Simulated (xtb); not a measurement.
Al(AsH2)(F)(OMe) (CH₅AlAsFO), SMILES C[O][Al]([F])[AsH2]. All values are semi-empirical tight-binding results from xtb (GFN2-xTB unless named), good for trends rather than for accurate numbers. Geometry: GFN2-xTB. The structure was generated by enumeration; whether it is a known compound was not checked. The values are those of a single conformer.

Optimised geometry:

```xyz
10

Al    -0.1856     0.7419    -0.2355
As     0.5632    -0.9708     1.2406
H     -0.7961    -1.6099     1.0663
H      0.0165    -0.1657     2.3936
F     -0.3759     2.3188     0.2681
O     -0.5307     0.3258    -1.7981
C     -0.8359     0.0979    -3.1435
H     -0.0225    -0.4584    -3.6162
H     -1.7577    -0.4843    -3.2200
H     -0.9702     1.0471    -3.6672
```
Charge 0, spin multiplicity 1.

For metal compounds this method's bond lengths and energies can be far off.

```json
{
 "orbital_gap": "4.08 eV",
 "zero_point_energy": "35.9 kcal/mol",
 "G − E(el) at 298.15 K (modified RRHO)": "13.7 kcal/mol"
}
```

Computed atomic charges and the Wiberg bond orders between heavy atoms:
charges (e) Al1 0.40, As2 0.10, H3 -0.01, H4 -0.01, F5 -0.29, O6 -0.37, C7 0.05, H8 0.04, H9 0.04, H10 0.04. Bond orders Al1–As2 1.07, Al1–F5 1.18, Al1–O6 1.29, O6–C7 0.97.
